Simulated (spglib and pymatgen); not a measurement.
```cif
data_Ag2Sn2Tm2
_chemical_formula_sum 'Tm2 Ag2 Sn2'
_space_group_name_H-M_alt 'P63mc'
_space_group_IT_number 186
_space_group_name_Hall 'P 6c -2c'
_cell_length_a 4.66560
_cell_length_b 4.66560
_cell_length_c 7.33490
_cell_angle_alpha 90.000
_cell_angle_beta 90.000
_cell_angle_gamma 120.000
loop_
_atom_site_label
_atom_site_type_symbol
_atom_site_symmetry_multiplicity
_atom_site_Wyckoff_symbol
_atom_site_fract_x
_atom_site_fract_y
_atom_site_fract_z
_atom_site_occupancy
Tm1 Tm 2 a 0.00000 0.00000 0.49212 1
Ag1 Ag 2 b 0.66667 0.33333 0.31220 1
Sn1 Sn 2 b 0.33333 0.66667 0.21222 1
```

Question: What layers does a cut along (110) meet, and what is the surface unit cell?

Answer: Surface mesh 7.335 Å × 8.081 Å, angle 90.0°, area 59.27 Å². The stacking repeats (up to a lateral shift) every 2.333 Å. Layers (atoms within 0.1 Å grouped), per mesh:

| layer | height (Å) | atoms | gap to next (Å) |
|---|---|---|---|
| 1 | 0.00 | Tm2 Ag2 Sn2 | 2.33 |

The structure is the DFT-relaxed one (GGA, GGA+U or r2SCAN) of Materials Project entry mp-6917. Analysis: spglib and pymatgen, 0.01 Å.
